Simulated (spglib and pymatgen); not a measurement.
## CaAu5 in F-43m

Space group F-43m (No. 216); a = 7.800 Å, b = 7.800 Å, c = 7.800 Å, α = 90.00°, β = 90.00°, γ = 90.00°

```tsv
atom	site	symmetry	x	y	z
Ca	4a	-43m	0.0000	0.0000	0.0000
Au	16e	.3m	0.3752	0.3752	0.3752
Au	4d	-43m	0.7500	0.7500	0.7500
```

Q: List all atoms of the conventional cell.

A: 24 atoms, in fractional coordinates:

```
atom       x       y       z
----  ------  ------  ------
Ca    0.0000  0.0000  0.0000
Ca    0.0000  0.5000  0.5000
Ca    0.5000  0.0000  0.5000
Ca    0.5000  0.5000  0.0000
Au    0.1248  0.1248  0.3752
Au    0.1248  0.3752  0.1248
Au    0.1248  0.6248  0.8752
Au    0.1248  0.8752  0.6248
Au    0.3752  0.1248  0.1248
Au    0.3752  0.3752  0.3752
Au    0.3752  0.6248  0.6248
Au    0.3752  0.8752  0.8752
Au    0.6248  0.1248  0.8752
Au    0.6248  0.3752  0.6248
Au    0.6248  0.6248  0.3752
Au    0.6248  0.8752  0.1248
Au    0.8752  0.1248  0.6248
Au    0.8752  0.3752  0.8752
Au    0.8752  0.6248  0.1248
Au    0.8752  0.8752  0.3752
Au    0.2500  0.2500  0.7500
Au    0.2500  0.7500  0.2500
Au    0.7500  0.2500  0.2500
Au    0.7500  0.7500  0.7500
```

Coordinates from mp-568920 of the Materials Project (computed, not measured). Analysis: spglib and pymatgen, 0.01 Å.
